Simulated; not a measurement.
Band structure of CdS (P1, 2 atoms in the cell).

```
CdS
1.0
    0.00000     2.94295     2.94295
    2.94295     0.00000     2.94295
    2.94295     2.94295     0.00000
Cd S
1 1
Direct
  0.99446   0.00244   0.99792
  0.25554   0.24756   0.25208
```

Level of theory: PBE (plane waves, PAW).

Settings: basis.ecutwfc = 420 eV; kpoints.mp_grid.grid = 7 7 7; hamiltonian.xc = pbe; hamiltonian.pseudopotentials = {kind: paw} (the program's default PAW files); scf.occupations.method = fermi_dirac; scf.occupations.width = 0.05 eV; kpoints.band_path.npoints = 8.

The starting cell comes from a database of computed structures (which also holds hypothetical and non-ambient phases and stackings), without a prior relaxation at this level. Its atoms were displaced at random from the sites of space group no. 216.

Problem. Predict the gap along the standard path and the places of the band edges.

Solution. The gap along the path is 1.08 eV, direct at Γ to within 0.01 eV.

Levels in eV from the top of the valence band on the path, bands 10 to 16:
| point | 10 | 11 | 12 | 13 | 14 | 15 | 16 |
|---|---|---|---|---|---|---|---|
| Γ | -7.20 | -0.03 | -0.01 | 0.00 | 1.08 | 6.51 | 6.51 |
| X | -6.78 | -3.84 | -1.81 | -1.79 | 3.58 | 4.31 | 9.06 |
| W | -6.61 | -3.78 | -2.18 | -2.08 | 5.29 | 5.42 | 7.15 |
| K | -6.66 | -3.80 | -2.41 | -1.47 | 4.19 | 5.37 | 8.39 |
| L | -6.84 | -4.17 | -0.75 | -0.66 | 2.91 | 6.86 | 7.03 |
| U | -6.66 | -3.78 | -2.39 | -1.48 | 4.15 | 5.39 | 8.37 |

Keys are those of the program.
